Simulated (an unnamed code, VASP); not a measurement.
# Ti5Al3N8 (random alloy of the rock-salt TiN-AlN line, x = 0.375) in two plane-wave programs

Wanted: the spread between two codes on one cell, functional and k mesh. Of the first pair: The structure shown is the start of the unnamed-code relaxation below; VASP solves that cell, so the two are compared at the walk's first step.

Calculated with the unnamed code; plane waves, with VASP 6.6.1 beside it; PBE.

## 1. The starting structure

The cell holds 64 atoms: 20 Ti, 32 N and 12 Al. Its edges and angles: a = 8.365 Å, b = 8.365 Å, c = 8.365 Å, α = 90.0°, β = 90.0°, γ = 90.0°. It derives from TiN (rock-salt TiN-AlN), repeated 2×2×2. Rock-salt TiN-AlN: 64 atoms, 12 of 32 Ti sites given to Al at random, cell and internal coordinates interpolated linearly between the end members (Vegard's rule); (so at first; earlier steps may have moved the atoms), displaced by a Gaussian of 0.02 A. Lattice constants are starting values near those of PBE.

As a file:

```
Ti N Al
1.0
     8.36500    0.00000    0.00000
     0.00000    8.36500    0.00000
     0.00000    0.00000    8.36500
Ti N Al
20 32 12
Direct
  0.00389 0.99854 0.99874
  0.25010 0.25139 0.99737
  0.00215 0.99837 0.49971
  0.99835 0.24905 0.74836
  0.24821 0.25405 0.50012
  0.99950 0.75140 0.25201
  0.00038 0.50209 0.50075
  0.00055 0.75182 0.74947
  0.25288 0.75044 0.49910
  0.49918 0.00010 0.99852
  0.50096 0.25142 0.24738
  0.75084 0.24686 0.99990
  0.50389 0.25081 0.74712
  0.50127 0.50033 0.00019
  0.49926 0.74418 0.25248
  0.74967 0.49973 0.25004
  0.75059 0.74929 0.00118
  0.50524 0.49547 0.49845
  0.74696 0.50075 0.75120
  0.75134 0.75058 0.50067
  0.24744 0.00207 0.99450
  0.24940 0.25350 0.24507
  0.99737 0.99959 0.24790
  0.00274 0.25216 0.00120
  0.24776 0.99935 0.50127
  0.24799 0.24840 0.74997
  0.00177 0.99955 0.74788
  0.99848 0.25046 0.50502
  0.24916 0.49727 0.99916
  0.25223 0.75068 0.25212
  0.99929 0.50117 0.24981
  0.99666 0.74655 0.99879
  0.24516 0.49927 0.50198
  0.24952 0.75045 0.75097
  0.00090 0.50029 0.75270
  0.99847 0.75101 0.50018
  0.75167 0.99892 0.00293
  0.75040 0.25178 0.24772
  0.50075 0.00202 0.24794
  0.49614 0.25268 0.00098
  0.75470 0.99556 0.50296
  0.75206 0.24958 0.74856
  0.49851 0.00124 0.74726
  0.49976 0.25207 0.50179
  0.75148 0.50056 0.00163
  0.75523 0.75106 0.24975
  0.49732 0.49876 0.24762
  0.49958 0.75236 0.00051
  0.75216 0.50605 0.49941
  0.74931 0.75163 0.74924
  0.50308 0.49974 0.74852
  0.49983 0.75277 0.50088
  0.00417 0.24818 0.25076
  0.24923 0.99908 0.25271
  0.24733 0.00056 0.75397
  0.00029 0.50148 0.00072
  0.24820 0.50300 0.25123
  0.25271 0.75363 0.00522
  0.25047 0.50027 0.74840
  0.74936 0.00008 0.24672
  0.49994 0.99815 0.50305
  0.74707 0.00132 0.75189
  0.75192 0.25011 0.49955
  0.50010 0.74946 0.75319
```

## 2. The unnamed code: relaxation, PBE

The unnamed code runs on its default PAW (the set named soft_2) files.

The two programs are compared at the cell with which this relaxation starts, whose forces are those of its first step.

input.yaml reads:

```yaml
crystal:
  lattice:
    - [8.365, 0.0, 0.0]
    - [0.0, 8.365, 0.0]
    - [0.0, 0.0, 8.365]
  atoms:
    - { symbol: Ti, position: [0.00388, 0.99854, 0.99874] }
    - { symbol: "N", position: [0.24743, 0.00207, 0.9945] }
    - { symbol: Al, position: [0.00417, 0.24818, 0.25076] }
    - { symbol: "N", position: [0.2494, 0.2535, 0.24507] }
    - { symbol: Al, position: [0.24923, 0.99908, 0.25271] }
    - { symbol: "N", position: [0.99737, 0.99959, 0.2479] }
    - { symbol: Ti, position: [0.2501, 0.25139, 0.99737] }
    - { symbol: "N", position: [0.00274, 0.25216, 0.0012] }
    - { symbol: Ti, position: [0.00215, 0.99837, 0.49971] }
    - { symbol: "N", position: [0.24776, 0.99936, 0.50127] }
    - { symbol: Ti, position: [0.99835, 0.24905, 0.74836] }
    - { symbol: "N", position: [0.24798, 0.2484, 0.74997] }
    - { symbol: Al, position: [0.24733, 0.00056, 0.75397] }
    - { symbol: "N", position: [0.00177, 0.99954, 0.74788] }
    - { symbol: Ti, position: [0.24821, 0.25405, 0.50012] }
    - { symbol: "N", position: [0.99848, 0.25046, 0.50502] }
    - { symbol: Al, position: [0.00029, 0.50148, 0.00072] }
    - { symbol: "N", position: [0.24916, 0.49727, 0.99916] }
    - { symbol: Ti, position: [0.9995, 0.7514, 0.25201] }
    - { symbol: "N", position: [0.25223, 0.75068, 0.25212] }
    - { symbol: Al, position: [0.2482, 0.503, 0.25123] }
    - { symbol: "N", position: [0.99929, 0.50117, 0.24982] }
    - { symbol: Al, position: [0.25271, 0.75363, 0.00523] }
    - { symbol: "N", position: [0.99666, 0.74655, 0.99879] }
    - { symbol: Ti, position: [0.00038, 0.50209, 0.50075] }
    - { symbol: "N", position: [0.24517, 0.49927, 0.50198] }
    - { symbol: Ti, position: [0.00055, 0.75182, 0.74947] }
    - { symbol: "N", position: [0.24952, 0.75045, 0.75098] }
    - { symbol: Al, position: [0.25047, 0.50028, 0.7484] }
    - { symbol: "N", position: [0.0009, 0.50029, 0.7527] }
    - { symbol: Ti, position: [0.25287, 0.75044, 0.4991] }
    - { symbol: "N", position: [0.99847, 0.75101, 0.50018] }
    - { symbol: Ti, position: [0.49918, 0.0001, 0.99852] }
    - { symbol: "N", position: [0.75167, 0.99893, 0.00293] }
    - { symbol: Ti, position: [0.50096, 0.25142, 0.24738] }
    - { symbol: "N", position: [0.7504, 0.25177, 0.24772] }
    - { symbol: Al, position: [0.74936, 8.0e-05, 0.24672] }
    - { symbol: "N", position: [0.50075, 0.00202, 0.24794] }
    - { symbol: Ti, position: [0.75084, 0.24686, 0.99991] }
    - { symbol: "N", position: [0.49614, 0.25268, 0.00098] }
    - { symbol: Al, position: [0.49994, 0.99815, 0.50305] }
    - { symbol: "N", position: [0.7547, 0.99556, 0.50296] }
    - { symbol: Ti, position: [0.50389, 0.25081, 0.74713] }
    - { symbol: "N", position: [0.75206, 0.24957, 0.74856] }
    - { symbol: Al, position: [0.74706, 0.00132, 0.7519] }
    - { symbol: "N", position: [0.49851, 0.00124, 0.74726] }
    - { symbol: Al, position: [0.75192, 0.25011, 0.49955] }
    - { symbol: "N", position: [0.49976, 0.25208, 0.50179] }
    - { symbol: Ti, position: [0.50127, 0.50033, 0.00019] }
    - { symbol: "N", position: [0.75148, 0.50056, 0.00163] }
    - { symbol: Ti, position: [0.49926, 0.74418, 0.25248] }
    - { symbol: "N", position: [0.75523, 0.75106, 0.24976] }
    - { symbol: Ti, position: [0.74967, 0.49972, 0.25004] }
    - { symbol: "N", position: [0.49732, 0.49876, 0.24762] }
    - { symbol: Ti, position: [0.75059, 0.74929, 0.00118] }
    - { symbol: "N", position: [0.49958, 0.75236, 0.00051] }
    - { symbol: Ti, position: [0.50524, 0.49547, 0.49845] }
    - { symbol: "N", position: [0.75216, 0.50605, 0.49941] }
    - { symbol: Al, position: [0.5001, 0.74946, 0.75318] }
    - { symbol: "N", position: [0.74931, 0.75163, 0.74924] }
    - { symbol: Ti, position: [0.74696, 0.50075, 0.7512] }
    - { symbol: "N", position: [0.50309, 0.49974, 0.74852] }
    - { symbol: Ti, position: [0.75135, 0.75058, 0.50067] }
    - { symbol: "N", position: [0.49983, 0.75277, 0.50088] }
kpoints:
  mp_grid: { grid: [2, 2, 2] }
hamiltonian:
  xc: pbe
scf:
  occupations: { method: fermi_dirac, width: 0.1 }
output:
  forces: true
relax:
  f_tol: 0.04
  max_steps: 150
  cell: {}
```

Run with:

```
> dft run input.yaml --threads 4 --pin off --max-ram 8192MiB --backend cpu --events-out ev --progress --plain --runs-dir out
```

Numbers of over 12 decimals in the logs are rounded to 6 here.

The program printed:

```text
Engine: dft, x86_64-unknown-linux-gnu
Pseudopotentials: kind: paw
Pseudopotential: Ti, paw, valence charge 12, recommended cutoff 420 eV (normal), Ti.paw
Pseudopotential: N, paw, valence charge 5, recommended cutoff 420 eV (normal), N.paw
Pseudopotential: Al, paw, valence charge 3, recommended cutoff 420 eV (normal), Al.paw
Functional definition: PBE
  parameter kappa = 0.804
  parameter beta = 0.066725
  exchange = pbe_x(kappa = kappa, mu = beta*pi^2/3)
  correlation = pbe_c(beta = beta)
Crystal: 64 atoms, lattice volume = 585.326 Å³
Basis set: ecut = 420 eV, 11459 PW (Γ), exchange–correlation on 120×120×120 points (8 copies of the dense FFT grid, shifted against one another)
Bands: 282, of which v1, the nominal top of the filled ones, is band 218 counted from 1 (217 counted from 0)
Symmetry: 1 space group operations
Space group: P1 (ITA 1), of the structure as read, at distance tolerance 8.4e-5 Å
k-points: 8
Non-local potential: Ti, projectors of the file, l = 0: 3, l = 1: 2, l = 2: 3, l = 3: 1
Non-local potential: N, projectors of the file, l = 0: 2, l = 1: 2, l = 2: 1
Non-local potential: Al, projectors of the file, l = 0: 2, l = 1: 2, l = 2: 1
PAW form: soft (Blöchl's): semilocal exchange-correlation on the pseudo side does not see the compensation charge
PAW one-centre angular grid: Ti, 590 points (default); XC on 64 Gauss nodes
PAW one-centre angular grid: N, 110 points (default); XC on 64 Gauss nodes
PAW one-centre angular grid: Al, 110 points (default); XC on 64 Gauss nodes
Initial density: superposition of atomic densities (neutral atoms: chi_scale 0, normalization atom), corrected by the library's trained network
Initial wavefunctions: pseudopotential atomic-orbital guess
Functional: x = pbe(κ = 0.804, μ = 0.219515), c = pbe(β = 0.066725)
SCF iter   1: F=—  HF=-68820.013539 eV  |F-HF|=—  |Δ(HF+E_count)|=         —  Δρ=6.47e-3  dr2=6.03e-1  ethr=1.77e-3  ⟨swp⟩=5.9  Hψ=8924  notcnv=0  defer=3
preconditioner: auto → Kerker (q_TF=auto, 2.598 Å⁻¹)  [metal: Δε(μ)=0.015 eV  Ē_g=9.298 eV  σ=0.100 eV  W_gap=0.04  n_scr=170 (ndim 8)  ℏωp=25.5 eV  f_vac=0.000  D(μ)=24.76/eV (n_scr^D=202)]
SCF iter   2: F=—  HF=-68819.981389 eV  |F-HF|=—  |Δ(HF+E_count)|=   3.21e-2  Δρ=3.33e-3  dr2=2.15e-1  ethr=1.38e-4  ⟨swp⟩=1.0  Hψ=2600  notcnv=0  defer=4
SCF iter   3: F=—  HF=-68819.967624 eV  |F-HF|=—  |Δ(HF+E_count)|=   1.38e-2  Δρ=5.82e-4  dr2=1.41e-2  ethr=4.92e-5  ⟨swp⟩=1.0  Hψ=2242  notcnv=0  defer=4
SCF iter   4: F=—  HF=-68819.965719 eV  |F-HF|=—  |Δ(HF+E_count)|=   1.91e-3  Δρ=2.60e-4  dr2=1.24e-3  ethr=3.23e-6  ⟨swp⟩=2.0  Hψ=2405  notcnv=0  defer=4
SCF iter   5: F=—  HF=-68819.965435 eV  |F-HF|=—  |Δ(HF+E_count)|=   2.84e-4  Δρ=9.01e-5  dr2=1.18e-4  ethr=2.85e-7  ⟨swp⟩=2.0  Hψ=3105  notcnv=0  defer=4
SCF iter   6: F=—  HF=-68819.965413 eV  |F-HF|=—  |Δ(HF+E_count)|=   2.17e-5  Δρ=2.97e-5  dr2=1.32e-5  ethr=2.70e-8  ⟨swp⟩=2.0  Hψ=3147  notcnv=0  defer=4
SCF iter   7: F=—  HF=-68819.965885 eV  |F-HF|=—  |Δ(HF+E_count)|=   4.72e-4  Δρ=2.06e-5  dr2=2.79e-6  ethr=3.03e-9  ⟨swp⟩=2.9  Hψ=4166  notcnv=0  defer=4
SCF iter   8: F=—  HF=-68819.965885 eV  |F-HF|=—  |Δ(HF+E_count)|=   1.91e-8  Δρ=4.79e-6  dr2=3.38e-7  ethr=6.39e-10  ⟨swp⟩=2.0  Hψ=2994  notcnv=0  defer=4
SCF iter   9: F=-68819.965885 eV  HF=-68819.965885 eV  |F-HF|=3.61e-8  |Δ(HF+E_count)|=   6.30e-8  Δρ=1.96e-6  dr2=4.57e-8  ethr=2.29e-11  ⟨swp⟩=4.0  Hψ=6404  notcnv=0
SCF 1 converged in 9 iterations: F = -68819.965885 eV  dr2 = 4.57e-8
  greatest PAW one-centre occupation: 0.999 electrons in one spin orbital (limit 2), on the Ti atom at site 6 (counted from 0), in its partial waves of l = 0
relax step   1: F+E_penalty+E_count = -68819.96588519 eV  Δ(F+E_penalty+E_count) = +0.000e0 eV  max|allowed force component| = 2.163e0 eV/Å  Δτ_max = 0.0000 Å  P = +4.505 GPa  Ω = 585.326 Å³  (9 SCF iters, dr2 threshold 1.00e-7 eV, accepted)
Crystal: 64 atoms, lattice volume = 591.425 Å³
Basis set: ecut = 420 eV, 11549 PW (Γ), exchange–correlation on 120×120×120 points (8 copies of the dense FFT grid, shifted against one another)
Initial density: handed on by an earlier stage of this run
Initial wavefunctions: those handed on with the density
iter 1 solved again at ethr=4.71e-4 eV; its pass at ethr=3.10e-3 eV (dr2=2.05e0 eV) is discarded
SCF iter   1: F=—  HF=-68822.920539 eV  |F-HF|=—  |Δ(HF+E_count)|=         —  Δρ=1.14e-2  dr2=2.07e0  ethr=4.71e-4  ⟨swp⟩=1.8  Hψ=10955  notcnv=0
preconditioner: auto → Kerker (q_TF=auto, 2.593 Å⁻¹)  [metal: Δε(μ)=0.010 eV  Ē_g=9.173 eV  σ=0.100 eV  W_gap=0.02  n_scr=176 (ndim 8)  ℏωp=25.4 eV  f_vac=0.000  D(μ)=22.07/eV (n_scr^D=176)]
SCF iter   2: F=—  HF=-68822.777526 eV  |F-HF|=—  |Δ(HF+E_count)|=   1.43e-1  Δρ=6.07e-3  dr2=7.13e-1  ethr=4.71e-4  ⟨swp⟩=2.2  Hψ=2588  notcnv=0
[...]
atom  12  N     -0.00066731     0.00047311     0.00016647
  atom  13  Al     0.00013629     0.00003217    -0.00014247
  atom  14  N      0.00076690     0.00116467    -0.00031032
  atom  15  Ti     0.00048261     0.00155234     0.00030143
  atom  16  N      0.00157106    -0.00061653    -0.00055825
  atom  17  Al    -0.00058262     0.00029860    -0.00001284
  atom  18  N     -0.00023586    -0.00036794     0.00104116
  atom  19  Ti    -0.00028436    -0.00124348     0.00046351
  atom  20  N      0.00076985    -0.00051853    -0.00014567
  atom  21  Al     0.00006542    -0.00012766     0.00027970
  atom  22  N     -0.00148961     0.00051382     0.00049002
  atom  23  Al    -0.00073868     0.00041089     0.00000867
  atom  24  N     -0.00003940    -0.00002104     0.00015910
  atom  25  Ti    -0.00239317     0.00148536    -0.00064184
  atom  26  N     -0.00017830     0.00122043    -0.00113877
  atom  27  Ti     0.00012385    -0.00024214     0.00010494
  atom  28  N     -0.00152146    -0.00068588    -0.00057720
  atom  29  Al    -0.00021967     0.00045805     0.00026615
  atom  30  N     -0.00105015     0.00011447    -0.00033339
  atom  31  Ti     0.00096271    -0.00012094    -0.00258181
  atom  32  N      0.00033194    -0.00149229    -0.00037119
  atom  33  Ti     0.00002844     0.00020679     0.00146643
  atom  34  N      0.00021788     0.00035969     0.00070395
  atom  35  Ti     0.00053152    -0.00108286    -0.00142014
[...]
atom  57  Ti     0.00270552     0.00152299    -0.00016869
  atom  58  N      0.00127834    -0.00081661     0.00070052
  atom  59  Al    -0.00003127    -0.00052705     0.00013610
  atom  60  N      0.00144365     0.00007721    -0.00013112
  atom  61  Ti    -0.00077710     0.00113554     0.00003523
  atom  62  N      0.00092170    -0.00043119    -0.00034664
  atom  63  Ti    -0.00129248    -0.00318873    -0.00105623
  atom  64  N     -0.00089235    -0.00044060     0.00057201
  max |Σ_I F_I| component: 2.75e-5 eV/Å
--- Stress (GPa, compression-positive) ---
        0.006186      -0.004579       0.001854
       -0.004579       0.012510       0.000796
        0.001854       0.000796       0.019664
  P = ⅓ Tr σ = 0.0128 GPa (0.128 kbar)
--- Relaxed structure (7 steps of the walk, 7 accepted, 2 SCFs on fresh bases) ---
  F+E_penalty+E_count = -68823.50073963 eV   max|allowed force component| = 3.317e-3 eV/Å   (the final SCF, on the basis selected at the relaxed cell)
  cell:  # Å, volume = 591.2347 Å³
    - [8.396523, -0.013749, 0.00780981]
    - [-0.013749, 8.396381, 0.00783488]
    - [0.00780981, 0.00783488, 8.386297]
  atoms:
    - { symbol: Ti, position: [-0.00440177, 0.999603, 0.995962] }
    - { symbol: N, position: [0.250258, -0.00647393, 0.999496] }
    - { symbol: Al, position: [-0.000233096, 0.250740, 0.250098] }
    - { symbol: N, position: [0.243521, 0.247655, 0.250415] }
    - { symbol: Al, position: [0.250684, 0.999829, 0.250100] }
    - { symbol: N, position: [1.002832, 1.006984, 0.249778] }
    - { symbol: Ti, position: [0.256964, 0.246104, 0.995583] }
    - { symbol: N, position: [0.00119675, 0.256675, 0.00682233] }
    - { symbol: Ti, position: [0.00440465, 0.993549, 0.504609] }
    - { symbol: N, position: [0.256999, 1.000254, 0.500710] }
    - { symbol: Ti, position: [0.999664, 0.250850, 0.750095] }
    - { symbol: N, position: [0.250163, 0.246797, 0.749198] }
    - { symbol: Al, position: [0.256542, -0.00602184, 0.750106] }
    - { symbol: N, position: [0.00368139, 1.000345, 0.751004] }
    - { symbol: Ti, position: [0.250902, 0.254896, 0.504235] }
    - { symbol: N, position: [0.993830, 0.249321, 0.493375] }
    - { symbol: Al, position: [0.0048689, 0.499368, 0.00249737] }
    - { symbol: N, position: [0.245405, 0.505464, 1.000055] }
    - { symbol: Ti, position: [0.992191, 0.750263, 0.253794] }
    - { symbol: N, position: [0.249760, 0.752995, 0.244129] }
    - { symbol: Al, position: [0.244944, 0.500286, 0.243530] }
    - { symbol: N, position: [1.009061, 0.493803, 0.244409] }
    - { symbol: Al, position: [0.250913, 0.750026, 0.000797435] }
    - { symbol: N, position: [1.007394, 0.742917, 1.000452] }
    - { symbol: Ti, position: [-0.00212051, 0.504617, 0.502613] }
    - { symbol: N, position: [0.250049, 0.498889, 0.500877] }
    - { symbol: Ti, position: [-0.00696824, 0.750146, 0.746416] }
    - { symbol: N, position: [0.255405, 0.753002, 0.755209] }
    - { symbol: Al, position: [0.250444, 0.509102, 0.757067] }
    - { symbol: N, position: [0.011940, 0.499812, 0.758545] }
    - { symbol: Ti, position: [0.243850, 0.745321, 0.496528] }
    - { symbol: N, position: [0.999773, 0.749415, 0.499507] }
    - { symbol: Ti, position: [0.505205, 0.00664314, 1.003694] }
    - { symbol: N, position: [0.751611, 1.000463, -0.000666223] }
    - { symbol: Ti, position: [0.500260, 0.258339, 0.246433] }
    - { symbol: N, position: [0.756716, 0.241454, 0.255783] }
    - { symbol: Al, position: [0.750229, 0.00556568, 0.256672] }
    - { symbol: N, position: [0.497530, 0.000752165, 0.256068] }
    - { symbol: Ti, position: [0.745892, 0.252638, 0.997572] }
    - { symbol: N, position: [0.501094, 0.250741, 0.000704103] }
    - { symbol: Al, position: [0.500491, 0.999596, 0.499400] }
    - { symbol: N, position: [0.745046, 1.005111, 0.500145] }
    - { symbol: Ti, position: [0.500359, 0.257484, 0.753766] }
    - { symbol: N, position: [0.750697, 0.238582, 0.741654] }
    - { symbol: Al, position: [0.741422, 7.994243525878664e-5, 0.743129] }
    - { symbol: N, position: [0.497531, -0.00488424, 0.745000] }
    - { symbol: Al, position: [0.751154, 0.245643, 0.497704] }
    - { symbol: N, position: [0.507609, 0.243126, 0.499750] }
    - { symbol: Ti, position: [0.507560, 0.495864, 0.00196889] }
    - { symbol: N, position: [0.762688, 0.499850, 1.0606732825326273e-5] }
    - { symbol: Ti, position: [0.507491, 0.743010, 0.250108] }
    - { symbol: N, position: [0.749082, 0.766118, 0.249849] }
    - { symbol: Ti, position: [0.745070, 0.505431, 0.250096] }
    - { symbol: N, position: [0.484372, 0.501427, 0.250350] }
    - { symbol: Ti, position: [0.750394, 0.747152, 0.00175019] }
    - { symbol: N, position: [0.493290, 0.750861, -0.00570857] }
    - { symbol: Ti, position: [0.503367, 0.500115, 0.498429] }
    - { symbol: N, position: [0.750666, 0.487842, 0.500195] }
    - { symbol: Al, position: [0.497966, 0.752553, 0.750095] }
    - { symbol: N, position: [0.739833, 0.761817, 0.749706] }
    - { symbol: Ti, position: [0.750733, 0.499772, 0.750107] }
    - { symbol: N, position: [0.488687, 0.510671, 0.750501] }
    - { symbol: Ti, position: [0.754676, 0.742969, 0.498259] }
    - { symbol: N, position: [0.499661, 0.757225, 0.505917] }
```

It took 72 s on 4 threads of AMD EPYC 9R45 (Zen 5), shared host; peak memory 4.1 GiB.

In the SCF lines HF is the Harris–Foulkes energy and dr2 the Hartree energy of the density residual, in eV; the loop may stop once dr2 is under the threshold and the program's other checks hold. Hψ counts applications of the Hamiltonian.

(Part 1 of 2 ends here.)

[Lines on the potential files, build, host, timing and source positions are cut from VASP's logs without a mark.]

[Logs are printed without paths, hosts, clocks, repeated set-up lines and the standing remarks that a program may print on its own settings, such as how far it seeks lower states.]

[Hosts, paths, dates, database ids (printed as entryN), source tags and the programs' standing remarks are cut or masked in the printed files.]

[VASP runs that did not converge can be left out without a line of their own.]
